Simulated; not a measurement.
System: Cs vacancy in Cs2SnF6 (P-3m1) (charge state -1). Method: PBE, PAW (plane waves to 420 eV).

72-site cell at the relaxed PBE lattice, the Γ point alone, smearing 0.01 eV, spin-restricted, no finite-size correction. Energies are static. Spin-orbit coupling is left out. The charge state is imposed; whether it is stable for some Fermi level was not computed. Forms of the defect that were not tried may lie lower.

One image of a converged migration path:

```xyz
71
Lattice="12.9131 0.0000 0.0000 -6.4566 11.1831 0.0000 0.0000 0.0000 10.4058" Properties=species:S:1:pos:R:3 pbc="T T T"
Cs     3.2225     1.8862     9.0235
Cs     0.0677     7.4293     3.6130
Cs    -0.2005     7.5228     8.6962
Cs     9.6765     2.0512     3.4916
Cs     9.6762     1.8623     8.8602
Cs     6.3716     7.4282     3.6123
Cs     6.6372     7.5229     8.6961
Cs     0.2091     3.6175     1.7329
Cs    -0.0593     3.7316     6.7774
Cs    -3.2386     9.3387     1.4071
Cs    -3.2380    10.5494     5.6358
Cs     6.2289     3.6172     1.7352
Cs     6.4998     3.7342     6.7768
Cs     3.2199     9.3120     1.5317
Cs     3.2180     9.1263     6.8847
Sn    -0.0238    -0.0092    -0.0152
Sn    -0.3984     0.0107     5.1735
Sn    -3.2380     5.5464     0.0553
Sn    -3.2364     5.7402     5.1828
Sn     6.4643    -0.0116    -0.0098
Sn     6.8353     0.0142     5.1808
Sn     3.2209     5.6275    -0.0526
Sn     3.2191     5.4294     5.2328
F      5.0127     0.7897     1.1035
F      5.4663     0.8638     6.3761
F      1.7851     6.4313     1.0960
F      1.7789     6.2887     6.3487
F     11.4448     0.7950     1.1164
F     11.1033     0.7994     6.3359
F      8.2264     6.3666     1.1714
F      8.2037     6.5197     6.2873
F     -1.8040     4.9010     4.0514
F     -1.8014     4.7491     9.3084
F     -5.4813    10.3701     3.9655
F     -5.0284    10.3792     9.2596
F      4.7066     4.6714     4.1356
F      4.6692     4.8003     9.2408
F      1.7868    10.3533     4.0541
F      1.4517    10.3573     9.2722
F      3.2181     3.9304     1.0125
F      3.2137     3.7812     6.3678
F     -0.0001     9.4710     1.0603
F      0.2869     9.4991     6.2513
F      9.6717     3.8502     1.1146
F      9.6794     4.0614     6.2857
F      6.4380     9.4689     1.0478
F      6.1457     9.4879     6.2328
F     -0.3692     1.7099     4.1216
F     -0.0234     1.6954     9.3276
F     -3.2389     7.4264     4.0817
F     -3.2363     7.2461     9.3956
F      6.8102     1.7102     4.1240
F      6.4684     1.6890     9.3273
F      3.2237     7.1097     4.1233
F      3.2278     7.3184     9.2853
F      1.4276     0.7878     1.1016
F      0.9662     0.8561     6.3755
F     -1.7883     6.3646     1.1718
F     -1.7572     6.5197     6.2786
F      7.9090     0.7926     1.1215
F      8.2437     0.8060     6.3440
F      4.6587     6.4240     1.0990
F      4.6547     6.2848     6.3578
F      1.7346     4.6741     4.1290
F      1.7690     4.8084     9.2407
F     -0.9917    10.3697     3.9718
F     -1.4440    10.3762     9.2650
F      8.2376     4.9004     4.0604
F      8.2394     4.7519     9.3051
F      4.6516    10.3553     4.0410
F      4.9889    10.3639     9.2641
```
Cell charge -1.

Task: Which atoms (counted from 1) feel the largest forces?

Result: 
```tsv
atom	element	Fx	Fy	Fz (eV/Å)
11	Cs	0.00	-0.51	0.34
25	F	-0.06	0.03	-0.05
57	F	0.06	0.03	-0.04
34	F	0.05	0.03	-0.01
66	F	-0.05	0.03	-0.01
```
